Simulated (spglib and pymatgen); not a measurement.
A powder of YbAs is cubic.

Simulated powder pattern, Co Kα, λ = 1.79026 Å (kinematic, ideal powder, no thermal factors, no anomalous dispersion; the 18 strongest lines at most, above 1 %, up to 2θ = 90°):

| 2θ (°) | I/Imax (%) |
|---|---|
| 30.10 | 28 |
| 34.90 | 100 |
| 50.18 | 75 |
| 59.64 | 14 |
| 62.58 | 26 |
| 73.70 | 12 |
| 81.62 | 6.1 |
| 84.21 | 36 |

Index the lines and give the lattice centring and cell parameters.

With 1/d² = (h² + k² + l²)/a², the values of sin²θ stand in the ratios 3 : 4 : 8 : 11 : 12 : 16 : 19 : 20. Centring F, a = 5.970 Å, b = 5.970 Å, c = 5.970 Å, α = 90.00°, β = 90.00°, γ = 90.00°. Lines: 30.10° (111), 34.90° (200), 50.18° (220), 59.64° (311), 62.58° (222), 73.70° (400), 81.62° (331), 84.21° (420). The structure behind the pattern has space group Fm-3m (No. 225); the lines alone need not fix it.

Structure: Materials Project mp-600, relaxed with DFT. Worked out with spglib and pymatgen to 0.01 Å.
